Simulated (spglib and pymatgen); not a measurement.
Space group Immm (No. 71); a = 4.5592 Å, b = 6.1879 Å, c = 17.8445 Å, α = 90.00°, β = 90.00°, γ = 90.00°

```tsv
atom	site	symmetry	x	y	z
Cs	4j	mm2	0.0000	0.5000	0.1411
B	4j	mm2	0.5000	0.0000	0.0675
S	4j	mm2	0.5000	0.0000	0.1647
S	4h	m2m	0.5000	0.2299	0.0000
```

Q: Do the factor-group analysis of the Γ-point phonons.

A: Point group mmm, 8 atoms in the primitive cell, 24 modes. Γ = 4Ag + B1g + 3B2g + 4B3g + 4B1u + 4B2u + 4B3u. Acoustic: B1u + B2u + B3u. IR active: 3B1u + 3B2u + 3B3u. Raman active: 4Ag + B1g + 3B2g + 4B3g. Silent: none. (Labels as in phonopy's character tables, standard setting.)

Coordinates from mp-1228848 of the Materials Project (computed, not measured). Worked out with spglib and pymatgen to 0.01 Å.
